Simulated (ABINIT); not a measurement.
# A self-consistent single point of Hf₂Al₃Au (P1, 6 atoms in the cell) with ABINIT

Method: LDA (PW92), PAW (JTH v2.0 LDA PAW) (plane waves; ABINIT).

The input file:

```
# Hf2Al3Au, JTH v2.0 LDA PAW
pp_dirpath "./"
pseudos "Hf.LDA_PW-JTH.xml, Al.LDA_PW-JTH.xml, Au.LDA_PW-JTH.xml"
acell 5.2300744013 5.2300744013 5.2300745960 Angstrom
rprim
         0.5061342912    0.2922166843    0.8114416114
        -0.5061342912    0.2922166843    0.8114416114
         0.0000000000   -0.5844335380    0.8114415812
natom 6
ntypat 3
znucl 72 13 79
typat 1 1 2 2 2 3
xred
         0.3616750000    0.3773770000    0.3896520000
         0.6269560000    0.6030880000    0.6176270000
         0.5028350000    0.0065450000    0.0002710000
         0.0135610000    0.5046590000    0.9908820000
         0.9946780000    0.0199240000    0.4879750000
         0.0002950000    0.9884080000    0.0135930000
ecut 26
pawecutdg 52
pawxcdev 0
ixc 7
occopt 3
tsmear 0.1 eV
nband 29
kptopt 1
ngkpt 4 4 4
nshiftk 1
shiftk 0 0 0
nstep 100
tolvrs 1.0e-10
prtwf 0
prtden 0
```

The program printed (abridged):

```
 Symmetries : space group P1 (#  1); Bravais aP (primitive triclinic)

 -outvars: echo values of preprocessed input variables --------
            acell      9.8834082731E+00  9.8834082731E+00  9.8834086410E+00 Bohr
             ecut      2.60000000E+01 Hartree
              ixc           7
         kptrlatt        4    0    0      0    4    0      0    0    4
          kptrlen      3.95336331E+01
            natom           6
            nband          29
            ngfft          48      48      48
          ngfftdg          72      72      72
             nkpt          36
            nstep         100
             nsym           1
           ntypat           3
           occopt           3
        pawecutdg      5.20000000E+01 Hartree
         pawxcdev           0
            rprim      5.0613429120E-01  2.9221668430E-01  8.1144161140E-01
                      -5.0613429120E-01  2.9221668430E-01  8.1144161140E-01
                       0.0000000000E+00 -5.8443353800E-01  8.1144158120E-01
          spgroup           1
           tolvrs      1.00000000E-10
           tsmear      3.67493254E-03 Hartree
            typat      1  1  2  2  2  3
           useylm           1
             xred      3.6167500000E-01  3.7737700000E-01  3.8965200000E-01
                       6.2695600000E-01  6.0308800000E-01  6.1762700000E-01
                       5.0283500000E-01  6.5450000000E-03  2.7100000000E-04
                       1.3561000000E-02  5.0465900000E-01  9.9088200000E-01
                       9.9467800000E-01  1.9924000000E-02  4.8797500000E-01
                       2.9500000000E-04  9.8840800000E-01  1.3593000000E-02
            znucl       72.00000   13.00000   79.00000

== DATASET  1 ==================================================================

 Exchange-correlation functional for the present dataset will be:
  LDA: Perdew-Wang 92 LSD fit to Ceperley-Alder data - ixc=7
 Citation for XC functional:
  J.P.Perdew and Y.Wang, PRB 45, 13244 (1992)

 Real(R)+Recip(G) space primitive vectors, cartesian coordinates (Bohr,Bohr^-1):
 R(1)=  5.0023318  2.8880968  8.0198087  G(1)=  0.0999534  0.0577081  0.0415638
 R(2)= -5.0023318  2.8880968  8.0198087  G(2)= -0.0999534  0.0577081  0.0415638
 R(3)=  0.0000000 -5.7761955  8.0198087  G(3)=  0.0000000 -0.1154162  0.0415637
 Unit cell volume ucvol=  6.9518373E+02 bohr^3
 Angles (23,13,12)=  6.08133513E+01  6.08133513E+01  6.08133562E+01 degrees

 Coarse grid specifications (used for wave-functions):

 getcut: wavevector=  0.0000  0.0000  0.0000  ngfft=  48  48  48
         ecut(hartree)=     26.000   => boxcut(ratio)=   2.11616

 Fine grid specifications (used for densities):

 getcut: wavevector=  0.0000  0.0000  0.0000  ngfft=  72  72  72
         ecut(hartree)=     52.000   => boxcut(ratio)=   2.24452

   8.93572927E+03                                ecore*ucvol(ha*bohr**3)

_setup2: Arith. and geom. avg. npw (full set) are    4403.828    4403.811

--- !BeginCycle
solver: {iscf: 17, nstep: 100, nline: 4, wfoptalg: 10, }
tolerances: {tolvrs: 1.00E-10, }
...

     iter   Etot(hartree)      deltaE(h)  residm     nres2
 ETOT  1  -139.32588052560    -1.393E+02 1.543E+00 6.399E+01
 ETOT  2  -141.56738372159    -2.242E+00 6.014E-02 4.780E+01
 ETOT  3  -141.39948654576     1.679E-01 2.195E-02 1.238E+01
 ETOT  4  -141.39456377767     4.923E-03 1.242E-02 1.458E+00
 ETOT  5  -141.40021918921    -5.655E-03 3.012E-03 1.564E+00
 ETOT  6  -141.40304712275    -2.828E-03 2.632E-03 1.972E+00
   [... 18 lines left out ...]
 ETOT 25  -141.40158643150    -1.300E-10 9.992E-05 1.945E-09
 ETOT 26  -141.40158643150     5.116E-13 7.615E-05 3.024E-10
 ETOT 27  -141.40158643150    -3.013E-12 8.404E-05 2.088E-10
 ETOT 28  -141.40158643150     7.390E-13 6.402E-05 1.919E-10
 ETOT 29  -141.40158643150     5.684E-14 6.888E-05 2.175E-11

 At SCF step   29       nres2   =  2.17E-11 < tolvrs=  1.00E-10 =>converged.

 Cartesian components of stress tensor (hartree/bohr^3)
  sigma(1 1)=  1.43657358E-04  sigma(3 2)= -1.30632710E-06
  sigma(2 2)=  1.40389762E-04  sigma(3 1)=  1.39799745E-05
  sigma(3 3)=  1.35698359E-04  sigma(2 1)=  4.79763464E-06

 ----iterations are completed or convergence reached----

 reduced coordinates (array xred) for    6 atoms
       0.361675000000      0.377377000000      0.389652000000
       0.626956000000      0.603088000000      0.617627000000
       0.502835000000      0.006545000000      0.000271000000
       0.013561000000      0.504659000000      0.990882000000
       0.994678000000      0.019924000000      0.487975000000
       0.000295000000      0.988408000000      0.013593000000
 cartesian forces (eV/Angstrom) at end:
    1      0.36117919095269     0.37151566644847    -0.06641866456986
    2     -0.54853455942839     0.01091741052989     0.66380933655738
    3      0.19861384399567    -0.12329971350762    -0.29525706199531
    4     -0.21612062275925    -0.05991109054163    -0.42230775440645
    5      0.35397709937219    -0.59970086512329     0.05155882156960
    6     -0.14911495213291     0.40047859219418     0.06861532284464
 frms,max,avg= 3.3829079E-01 6.6380934E-01  -1.984E-05  1.196E-06 -7.611E-09 e/A
 length scales=  9.883408273073  9.883408273073  9.883408641003 bohr
              =  5.230074401300  5.230074401300  5.230074596000 angstroms
 Fermi (or HOMO) energy (hartree) =   0.17631   Average Vxc (hartree)=  -0.41301
 Eigenvalues (hartree) for nkpt=  36  k points:
 kpt#   1, nband= 29, wtk=  0.01563, kpt=  0.0000  0.0000  0.0000 (reduced coord)
  -2.09468   -2.09328   -0.94631   -0.94528   -0.94440   -0.94081   -0.93906   -0.93401
  -0.20327   -0.05889   -0.05744   -0.04568   -0.01933   -0.01919    0.04582    0.07504
   0.07668    0.08564    0.09631    0.10610    0.10690    0.12821    0.13229    0.23050
   0.27882    0.28877    0.30045    0.31409    0.32285
      occupation numbers for kpt#   1
   2.00000    2.00000    2.00000    2.00000    2.00000    2.00000    2.00000    2.00000
   2.00000    2.00000    2.00000    2.00000    2.00000    2.00000    2.00000    2.00000
   2.00000    2.00000    2.00000    2.00000    2.00000    2.00000    1.99999    0.00000
   0.00000    0.00000    0.00000    0.00000    0.00000
 prteigrs : prtvol=0 or 1, do not print more k-points.

--- !EnergyTerms
comment             : Components of total free energy in Hartree
kinetic             :  2.21724975552113E+01
hartree             :  2.35961411171177E+01
xc                  : -2.43265355838821E+01
Ewald energy        : -1.13095540415584E+02
psp_core            :  1.28537664097340E+01
local_psp           : -2.75294727127907E+01
spherical_terms     : -3.50674918319785E+01
internal            : -1.41396635462173E+02
'-kT*entropy'       : -4.94705463608651E-03
total_energy        : -1.41401582516809E+02
total_energy_eV     : -3.84773274027634E+03
...

-Cartesian components of stress tensor (GPa)         [Pressure= -4.1164E+00 GPa]
- sigma(1 1)=  4.22654468E+00  sigma(3 2)= -3.84334637E-02
- sigma(2 2)=  4.13040871E+00  sigma(3 1)=  4.11304980E-01
- sigma(3 3)=  3.99238288E+00  sigma(2 1)=  1.41151261E-01

 Calculation completed.
```

The run converged in 29 iterations.

The starting cell comes from a database of computed structures (which also holds hypothetical and non-ambient phases and stackings), without a prior relaxation at this level. Its atoms were displaced at random from the sites of space group no. 166. With a pressure of about -4 GPa the cell is away from its equilibrium volume at this level.

Cost on one core of a shared machine: roughly 20 min.
